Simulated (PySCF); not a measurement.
Gas-phase reaction: Al(OH)₃ + 2 AlCl = AlCl₂OH + 2 H + Al₂O₂

Energies from PySCF, thermal terms from the rigid-rotor harmonic-oscillator model, ideal gas at 1 bar. † marks an energy on the PBE0/def2-TZVP geometry and frequencies; other levels use their own. MP2 freezes the core. 6-31G* has spherical d functions here. Open shells (unrestricted): H (multiplicity 2); the rest are closed-shell singlets. Al(OH)₃, AlCl₂OH: computed as isolated molecules; such fragments, hydroxides, amides, oligomers or adducts are transient or little studied in the gas. MP2 isn't extrapolated to the basis-set limit. Strong static correlation: Al₂O₂.

PBE/def2-TZVP† gives ΔH°(298 K) = 394 kJ.

What do MP2/def2-TZVPP†, r2SCAN/def2-TZVP†, HF/6-31G* give?

MP2/def2-TZVPP†: 375 kJ; r2SCAN/def2-TZVP†: 385 kJ; HF/6-31G*: 470 kJ. For scale, ΔH°(298 K) is 394 kJ at this level, 482 kJ at ωB97M-V/def2-TZVP†, and runs from 347 to 486 kJ over the 19 levels computed.
